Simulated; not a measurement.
# KBaLaWO6 (F-43m): excitons and absorption by GW and BSE

Wanted: the optical gap of KBaLaWO6 (F-43m), as against its quasiparticle gap.

Program: an electronic-structure code. Level of theory: G0W0 and the Bethe-Salpeter equation on PBE, plane waves, PAW. Results are calculated unless marked as measured.

**1. Set-up**

The structure is cubic, space group F-43m (No. 216). The conventional cell has a = 8.689 Å, b = 8.689 Å, c = 8.689 Å, α = 90.00°, β = 90.00°, γ = 90.00°. Nearest to K lie 12 O at 3.08 Å. Nearest to Ba lie 12 O at 3.08 Å. Nearest to La lie 6 O at 2.39 Å. Nearest to W lie 6 O at 1.96 Å. O has 1 W at 1.96 Å and 1 La at 2.39 Å and 2 K at 3.08 Å and 2 Ba at 3.08 Å nearest. Farther neighbours and most contacts between anions are not listed.

The cell and positions are those that the Materials Project relaxed with its own functionals (PBE, PBE+U or r2SCAN), kept fixed. Spin-orbit coupling is left out unless a step names it.

**2. The shift of the conduction bands**

Now the one-shot GW correction: screening in the RPA, then the self-energy of the levels asked for. This step takes PAW set soft_1 files.

This step: G0W0 on PBE, plane waves, PAW; PAW set soft_1.

Input file input.yaml:

```yaml
crystal:
  lattice:
    - [0.0, 4.34454689, 4.34454689]
    - [4.34454689, 0.0, 4.34454689]
    - [4.34454689, 4.34454689, 0.0]
  atoms:
    - { symbol: K, position: [0.25, 0.25, 0.25] }
    - { symbol: Ba, position: [0.75, 0.75, 0.75] }
    - { symbol: La, position: [0.0, 0.0, 0.0] }
    - { symbol: W, position: [0.5, 0.5, 0.5] }
    - { symbol: O, position: [0.72548586, 0.27451414, 0.27451414] }
    - { symbol: O, position: [0.27451414, 0.72548586, 0.72548586] }
    - { symbol: O, position: [0.72548586, 0.72548586, 0.27451414] }
    - { symbol: O, position: [0.27451414, 0.27451414, 0.72548586] }
    - { symbol: O, position: [0.27451414, 0.72548586, 0.27451414] }
    - { symbol: O, position: [0.72548586, 0.27451414, 0.72548586] }
kpoints:
  mp_grid: { grid: [4, 4, 4] }
hamiltonian:
  xc: pbe
  pseudopotentials: { kind: paw, paw: { folder: soft_1 } }
scf:
  occupations: { method: fixed }
gw:
  n_empty_bands: 899
  ecut_chi: 180.0
  qp_bands: [v3, c3]
  qp_kpoints: band_edges
  screening: { model: contour_deformation }
```

The run is started by

```bash
> dft run input.yaml --threads 2 --pin off --max-ram 92160MiB --backend cuda --events-out ev --progress --plain --runs-dir out --devices 1 --max-vram 13GiB
```

Numbers of over 12 decimals in the logs are rounded to 6 here.

The log of the run:

```text
GPUs: using 1 of 1 available (devices: 1).
Engine: dft, x86_64-unknown-linux-gnu
Pseudopotentials: kind: paw
Pseudopotential: K, paw, valence charge 9, recommended cutoff 420 eV (normal), soft_1/K.paw
Pseudopotential: Ba, paw, valence charge 10, recommended cutoff 420 eV (normal), soft_1/Ba.paw
Pseudopotential: La, paw, valence charge 11, recommended cutoff 420 eV (normal), soft_1/La.paw
Pseudopotential: W, paw, valence charge 14, recommended cutoff 420 eV (normal), soft_1/W.paw
Pseudopotential: O, paw, valence charge 6, recommended cutoff 420 eV (normal), soft_1/O.paw
Functional definition: PBE
  parameter kappa = 0.804
  parameter beta = 0.066725
  exchange = pbe_x(kappa = kappa, mu = beta*pi^2/3)
  correlation = pbe_c(beta = beta)
device memory: the entry about to start is reckoned to put 2.5 GiB on a device that reports 28.2 GiB free (of which the cap on the GPU budget leaves the run 13.0 GiB)
GPU FFT provider: cuFFT
GPU libraries: cuBLAS 13.8.2, cuFFT 12.4.0, cuSOLVER 12.3.4
Crystal: 10 atoms, lattice volume = 164.007 Å³
Basis set: ecut = 420 eV, 3143 PW (Γ)
Bands: 50, of which v1, the nominal top of the filled ones, is band 40 counted from 1 (39 counted from 0)
Symmetry: 24 space group operations
Space group: F-43m (ITA 216), of the structure as read, at distance tolerance 5.5e-5 Å
k-points: 8 of 64 (time reversal used)
Non-local potential: K, projectors of the file, l = 0: 3, l = 1: 2, l = 2: 2
Non-local potential: Ba, projectors of the file, l = 0: 3, l = 1: 2, l = 2: 2, l = 3: 2
Non-local potential: La, projectors of the file, l = 0: 3, l = 1: 2, l = 2: 2, l = 3: 3
[...]
k-point 7: bands = [... 36 lower, 7.1294, 7.2026, 7.4663, 7.5687, 10.9921, 11.0396, 11.6307, 12.9781, ... 6 higher]
--- G₀W₀: contour deformation, 7 samples at zero and on the imaginary axis and 2 off it, 64 q-points, 899 empty bands' worth ---
  eigenvalues of the whole cell's RPA ε∞ on this k-mesh (on a slab, of 1 + 4πα/V) = 4.4182, 4.4182, 4.4182; static W/v taken at q = 0 is 0.226338
  bands read: the sum over 939 bands ends inside a degenerate multiplet in 2 slots, whose members it reads at an even weight; the widest, k=0: bands 938 to 940 (counted from 1) at 2/3 each
  gw.qp_kpoints: band_edges: 8 of 8 stored k-points solved, in 1 pass; an edge of the gap read off the rows below is read off those points alone
    ik  band        ε_KS         Σx   Σc(E_QP)       V_xc       Z   E_QP_lin       E_QP  E_QP is
     0    38      7.7949   -25.4869     4.4401   -20.4266  0.7171     7.1672     7.1747  root
     0    39      7.7949   -25.4869     4.4401   -20.4266  0.7171     7.1672     7.1747  root
     0    40      7.7949   -25.4869     4.4401   -20.4266  0.7171     7.1672     7.1747  root
     0    41     10.4366   -13.0662    -4.2451   -17.9130  0.7848    11.0425    11.0383  root
     0    42     10.4366   -13.0662    -4.2451   -17.9130  0.7848    11.0425    11.0383  root
     0    43     10.4366   -13.0662    -4.2451   -17.9130  0.7848    11.0425    11.0383  root
     1    38      7.6241   -25.1168     4.4036   -20.0741  0.7173     6.9767     6.9849  root
     1    39      7.6241   -25.1168     4.4036   -20.0741  0.7173     6.9767     6.9849  root
[...]
7    40      7.5687   -25.2273     4.3580   -20.2128  0.7205     6.9035     6.9123  root
     7    41     10.9921   -14.5997    -4.5518   -19.9289  0.7694    11.7780    11.7695  root
     7    42     11.0396   -14.9450    -4.4952   -20.2446  0.7665    11.8532    11.8440  root
     7    43     11.6307   -16.5367    -4.6055   -21.9680  0.7479    12.4682    12.4565  root
[key lines of the parts left out:]
SCF converged after 10 iterations
Free energy (F): -27540.160047 eV
Fermi energy:    7.794920 eV
```

Elapsed: 72 s, on 1 × NVIDIA H100 80GB HBM3 (shared by 6 runs) with 2 threads of AMD EPYC 7R13 (Zen 3), shared host; peak memory 3 GiB.

Numbers from this step:

```yaml
bands_summed: 939
rpa_eps_infinity_on_this_mesh_eigenvalues: 4.418, 4.418, 4.418
plane_waves_in_the_screening_matrix: 893
q_points_in_the_mesh: 64
g0w0_gap_on_the_mesh: 3.707 eV
k_of_the_valence_top: 0, 0, 0
k_of_the_conduction_bottom: 0, -0.5, -0.5
starting_gap_on_the_mesh: 2.495 eV
z_at_the_valence_top: 0.7171
z_at_the_conduction_bottom: 0.7883
least_direct_g0w0_gap_on_the_computed_points: 3.744 eV
```

The gap on the mesh goes from 2.50 eV to 3.71 eV, a correction of +1.21 eV. Between the two edge states, bare exchange in place of the xc potential would open the gap by 10.06 eV, and correlation takes back 8.85 eV.

The least gap on the mesh changes by +1.212 eV and the levels at the start's least direct gap part by 1.218 eV; the latter is taken as a rigid shift (scissors) of the empty bands in the next step.

**3. Excitons and spectrum**

Optical absorption needs the electron-hole interaction, solved here in a basis of vertical transitions on the mesh. The screening is rebuilt for this mesh, statically, with 266 empty bands and 150 eV, which need not match the G0W0 run that gave the shift.

This step: Bethe-Salpeter equation with static RPA screening on PBE, plane waves, PAW; PAW set soft_1.

input.yaml: that of step 2 with these lines changed.

```diff
@@ -24,6 +24,14 @@
 gw:
-  n_empty_bands: 899
-  ecut_chi: 180.0
-  qp_bands: [v3, c3]
-  qp_kpoints: band_edges
-  screening: { model: contour_deformation }
+  n_empty_bands: 266
+  ecut_chi: 150
+  qp_bands: [v1, c1]
+  qp_kpoints: []
+  bse:
+    transition_bands: [v18, c7]
+    qp_source: scissors
+    spin: both
+    broadening: 0.15
+    e_max: 10
+    de: 0.1
+    n_excitons: 12
+    scissors: 1.218
```

The log of the run:

```text
GPUs: using 1 of 1 available (devices: 1).
[...]
GPU FFT provider: cuFFT
GPU libraries: cuBLAS 13.8.2, cuFFT 12.4.0, cuSOLVER 12.3.4
Crystal: 10 atoms, lattice volume = 164.007 Å³
Basis set: ecut = 420 eV, 3143 PW (Γ)
Bands: 50, of which v1, the nominal top of the filled ones, is band 40 counted from 1 (39 counted from 0)
Symmetry: 24 space group operations
[...]
k-points: 8 of 64 (time reversal used)
[...]
GPU buffer pool allocated for 91125 grid points (all kernels)
[...]
SCF iter   1: F=—  HF=-27549.771444 eV  |F-HF|=—  |Δ(HF+E_count)|=         —  Δρ=9.87e-2  dr2=5.23e1  ethr=3.10e-3  ⟨swp⟩=4.0  Hψ=1249  notcnv=0  defer=27
[...]
SCF iter  10: F=-27540.160047 eV  HF=-27540.160047 eV  |F-HF|=2.58e-8  |Δ(HF+E_count)|=   1.47e-7  Δρ=5.40e-6  dr2=8.35e-8  ethr=1.25e-10  ⟨swp⟩=12.4  Hψ=2218  notcnv=0
SCF 1 converged in 10 iterations: F = -27540.160047 eV  dr2 = 8.35e-8
[...]
NSCF: frozen V_eff on 8 k-points
[...]
G₀W₀ screening: q 1/8
[... further progress lines ...]
BSE kernel: spin channel 1/2
BSE solve: spin channel 1/2
BSE kernel: spin channel 2/2
BSE solve: spin channel 2/2
[...]
SCF converged after 10 iterations
Free energy (F): -27540.160047 eV
[...]
Internal energy: -27540.160047 eV  (E = F + TS)
E sigma→0 (E₀):  -27540.160047 eV
Fermi energy:    7.794920 eV
[...]
--- Band table (eV; the first three rows and the last of 8) ---
  k-point 0: bands = [... 36 lower, 7.2458, 7.7949, 7.7949, 7.7949, 10.4366, 10.4366, 10.4366, 12.8194, ... 6 higher]
  k-point 1: bands = [... 36 lower, 6.9543, 7.6241, 7.6241, 7.6737, 10.7453, 10.8060, 10.8060, 12.9455, ... 6 higher]
  k-point 2: bands = [... 36 lower, 7.0411, 7.4388, 7.4388, 7.5091, 11.1246, 11.1522, 11.1522, 12.9327, ... 6 higher]
  k-point 7: bands = [... 36 lower, 7.1294, 7.2026, 7.4663, 7.5687, 10.9921, 11.0396, 11.6307, 12.9781, ... 6 higher]
--- G₀W₀: static screening alone, 64 q-points, 266 empty bands' worth ---
[...]
no quasiparticle row is asked (gw.qp_kpoints: []): no self-energy is formed
--- BSE, the full Hamiltonian: transition bands 23..47 (1-based), QP source scissors Δ = 1.2180 eV, η = 0.1500 eV ---
  direct gap over the transition bands E_g = 3.7441 eV
  independent-particle ε₂ (isotropic): the first peak in photon energy that reaches 0.5 of the largest value on the photon grid stands at 5.1000 eV
  singlet: D = 8172 transitions (at most N_k N_v N_c = 64·18·8), matrices of 44.53 MB by symmetry, their asymmetry as assembled 6.61e-13
    solver: dense (8172 poles)
    ε₂ (isotropic): the first peak in photon energy that reaches 0.5 of the largest value on the photon grid stands at 4.4000 eV
    lowest excitons Ω (binding E_g − Ω): Ω1 = 2.9518 eV (0.7923 eV) Ω2 = 3.1610 eV (0.5831 eV) Ω3 = 3.1610 eV (0.5831 eV)
  triplet (exchange-off; dark — its exciton energies are the physical product): D = 8172 transitions (at most N_k N_v N_c = 64·18·8), matrices of 44.53 MB by symmetry, their asymmetry as assembled 6.61e-13
    solver: dense (8172 poles)
[...]
```

Wall time 33 s (1 × NVIDIA H100 80GB HBM3 (shared by 6 runs) with 2 threads); peak memory 2.3 GiB.

bse_excitons.tsv:

```text
# bse excitons: channel = singlet, n_excitons = 12 (ranked ascending in energy_ev)
# transition_bands = [23, 47] (1-based inclusive; [v18, c7]), kernel dimension D = 8172 (at most N_k N_v N_c = 64 x 18 x 8), memory of the matrices that symmetry leaves = 44533632 bytes
# qp_source = scissors, shift_ev = 1.218000
# broadening_ev = 0.150000
# hamiltonian = full (excitation and de-excitation coupled)
# exchange_cutoff = 680.400 eV
# solver = dense
# direct_gap_ev = 3.744091
# matrix_asymmetry = 6.613569e-13
# rank	energy_ev	weight_ang2	binding_ev
1	2.951838	0.000000e0	0.792252
2	3.160992	0.000000e0	0.583099
3	3.160992	0.000000e0	0.583099
4	3.160992	0.000000e0	0.583099
5	3.200705	2.519924e-2	0.543386
6	3.200705	2.519924e-2	0.543386
7	3.200705	2.519924e-2	0.543386
8	3.249399	0.000000e0	0.494691
9	3.249399	0.000000e0	0.494691
10	3.415470	0.000000e0	0.328620
11	3.424174	0.000000e0	0.319917
12	3.424174	0.000000e0	0.319917
```

bse_excitons_triplet.tsv:

```text
# bse excitons: channel = triplet (dark — its exciton energies are the physical product), n_excitons = 12 (ranked ascending in energy_ev)
# transition_bands = [23, 47] (1-based inclusive; [v18, c7]), kernel dimension D = 8172 (at most N_k N_v N_c = 64 x 18 x 8), memory of the matrices that symmetry leaves = 44533632 bytes
# qp_source = scissors, shift_ev = 1.218000
# broadening_ev = 0.150000
# hamiltonian = full (excitation and de-excitation coupled)
# exchange_cutoff = none
# solver = dense
# direct_gap_ev = 3.744091
# matrix_asymmetry = 6.613601e-13
# rank	energy_ev	weight_ang2	binding_ev
1	2.750608	0.000000e0	0.993483
2	2.750608	0.000000e0	0.993483
3	2.826196	0.000000e0	0.917895
4	3.098863	1.300256e0	0.645228
5	3.098863	1.300256e0	0.645228
6	3.098863	1.300256e0	0.645228
7	3.153130	0.000000e0	0.590961
8	3.153130	0.000000e0	0.590961
9	3.153130	0.000000e0	0.590961
10	3.378219	1.194406e1	0.365871
11	3.378219	1.194406e1	0.365871
12	3.378219	1.194406e1	0.365871
```

Numbers from this step:

```
RPA ε∞ on this mesh (eigenvalues)                : 4.419, 4.419, 4.419
lowest singlet exciton                           : 2.952 eV
binding of the lowest state below the direct gap : 0.7923 eV
direct gap of the transition levels              : 3.744 eV
transitions in the window                        : 8172
lowest triplet exciton                           : 2.751 eV
triplet binding                                  : 0.9935 eV
```

The binding is 1.9 times the screened Coulomb term of one mesh cell (0.42 eV), so it is not shown settled.

The lowest singlet stands at 2.952 eV, 0.792 eV under the least direct gap on its mesh.

The ε₂ has structure finer than the step of the table below, so its rows give means over 0.5 eV, whole bins alone (the curve runs from 0 to 10 eV). Peaks (eV: height): BSE xx=yy=zz 4.40: 3.59, 5.10: 4.05, 5.60: 3.51; no interaction, no local fields xx=yy=zz 5.50: 7.32.

Lorentzian half-width 0.15 eV; transition window only. Limits: finite bands, cutoff and mesh; f levels unsure; no spin-orbit coupling; exciton not shown settled in the k mesh. ε₂ against photon energy; means over each step:

| photon energy (eV) | BSE xx=yy=zz | no interaction, no local fields xx=yy=zz |
| --- | --- | --- |
| 0.5 | 0.00776 | 0.00687 |
| 1.0 | 0.0167 | 0.0145 |
| 1.5 | 0.0285 | 0.0239 |
| 2.0 | 0.0467 | 0.0367 |
| 2.5 | 0.0808 | 0.0561 |
| 3.0 | 0.181 | 0.0900 |
| 3.5 | 0.709 | 0.165 |
| 4.0 | 1.91 | 0.483 |
| 4.5 | 3.28 | 1.58 |
| 5.0 | 3.40 | 4.87 |
| 5.5 | 3.14 | 6.50 |
| 6.0 | 2.61 | 3.56 |
| 6.5 | 1.48 | 2.06 |
| 7.0 | 0.987 | 1.74 |
| 7.5 | 0.678 | 1.13 |
| 8.0 | 0.473 | 0.686 |
| 8.5 | 0.233 | 0.395 |
| 9.0 | 0.134 | 0.264 |
| 9.5 | 0.185 | 0.135 |

Lorentzian half-width 0.15 eV; transition window only. The ε₁ by photon energy:

```
photon energy (eV)  BSE xx=yy=zz  no interaction, no local fields xx=yy=zz
              0.00          2.23                                      2.38
              0.30          2.24                                      2.38
              0.50          2.24                                      2.39
              0.80          2.26                                      2.41
              1.10          2.30                                      2.43
              1.40          2.34                                      2.47
              1.60          2.38                                      2.50
              1.90          2.45                                      2.56
              2.20          2.54                                      2.64
              2.40          2.63                                      2.70
              2.70          2.79                                      2.81
              3.00          3.04                                      2.97
              3.20          3.27                                      3.10
              3.50          3.71                                      3.35
              3.80          3.84                                      3.74
              4.10          4.26                                      4.33
              4.30          3.58                                      4.70
              4.60          2.47                                      5.42
              4.90          2.05                                      5.94
              5.10          1.59                                      4.13
              5.40         0.994                                      3.01
              5.70        0.0666                                     -1.47
              5.90        -0.189                                     -1.82
              6.20        -0.564                                     -1.17
              6.50        -0.751                                    -0.964
              6.80        -0.363                                    -0.567
              7.00        -0.266                                     -1.05
              7.30        -0.287                                    -0.658
              7.60        -0.185                                    -0.683
              7.80       -0.0895                                    -0.694
              8.10       -0.0970                                    -0.495
              8.40        0.0338                                    -0.345
              8.60         0.115                                    -0.247
              8.90         0.228                                   -0.0483
              9.20         0.366                                   -0.0358
              9.50         0.411                                     0.142
              9.70         0.348                                     0.256
             10.00         0.389                                     0.308
```

**4. Summary of results**

| Item | Value |
| --- | --- |
| direct gap of the transition levels | 3.744 eV |
| lowest singlet exciton | 2.952 eV (not shown settled in the k mesh) |
| binding of the lowest state below the direct gap | 0.792 eV (not shown settled in the k mesh) |
| lowest triplet exciton | 2.751 eV (not shown settled in the k mesh) |
| BSE settings | 4×4×4 mesh, bands v18 to c7, scissors 1.218 eV, screening to 150 eV, broadening 0.15 eV |
| known limits | not at the basis limit; f levels unsure; no spin-orbit coupling |

**Reading.** The lowest singlet lies at 2.952 eV, 0.792 eV below the direct gap of 3.744 eV; all 12 listed states are dark or nearly so. The lowest triplet lies 201 meV below the lowest singlet, which need not be its partner. Averaged over the axes and within the window, the tallest peak of ε₂ lies at 5.5 eV without the electron-hole interaction and at 5.1 eV with it (not always the same feature), and its height goes from 7.3 to 4.1; the share of the area under ε₂ that lies below the direct gap goes from 2 % (broadening alone) to 5 %. One cell of this mesh carries a screened Coulomb term of about 0.42 eV (Madelung constant of a cube times e² over ε∞ and the supercell's size), and the binding is 1.9 times that, so this mesh alone does not show it settled. A rigid shift treats all transitions alike. In the G0W0 table the openings from the upper filled bands to the empty bands at the same k run from +1.22 to +1.60 eV (median +1.45), where the shift is +1.22 eV, so peaks stand off by such differences. Screening is static and electronic alone, with no phonons, and the spectrum holds only transitions inside the band window. Empty 4f levels lie among the conduction bands. Their place in the start is unsure; it enters the screening, and the edge itself where they lie low. The many-body steps are scalar-relativistic: spin-orbit coupling is not in them.

[Paths, hosts, dates, memory and timing lines, banners, echoed tables and standing remarks are left out of the program output.]

[Logs are printed without paths, hosts, clocks, repeated set-up lines and the standing remarks that a program may print on its own settings, such as how far it seeks lower states.]

[Runs of the session that timed out or met a known fault of the program may be left out.]

[Cells called generated may have been cut or substituted from an entry of the Crystallography Open Database or the Materials Project.]

[Hosts, paths, dates, database ids (printed as entryN), source tags and the programs' standing remarks are cut or masked in the printed files.]
